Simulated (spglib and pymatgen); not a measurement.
Film: TiCuSn, P6₃mc (No. 186), a = b = 4.3890 Å, c = 6.0058 Å, α = β = 90.00°, γ = 120.00°.

Substrate: Si, Fd-3m, origin choice 1 (No. 227), a = b = c = 5.4437 Å, α = β = γ = 90.00°; face (001).

Problem. Find a small coincidence cell for low-index faces of TiCuSn on Si (001), and its misfit.

Solution. This is not unique; one that fits is lattice matching after Zur and McGill, cells up to 250 Å², about 3 % in length and 1 % in angle, strain as put on the film; geometry alone, chemistry at the interface ignored.

```
film face  film meshes  substrate meshes  area (Å²)  side 1 (Å)  side 2 (Å)  angle (°)  strain 1 (%)  strain 2 (%)
---------  -----------  ----------------  ---------  ----------  ----------  ---------  ------------  ------------
(001)                7                 8      118.5        7.70       15.87       76.0          +1.3          +0.3
(100)             none                 –          –           –           –          –             –             –
(110)                5                15      222.3       13.88       16.33       78.7          -2.4          -0.1
(101)             none                 –          –           –           –          –             –             –
```

Si: Coordinates from mp-149 of the Materials Project (computed, not measured).

Structure: Materials Project mp-19983, relaxed with DFT. By spglib and pymatgen, symprec 0.01 Å.
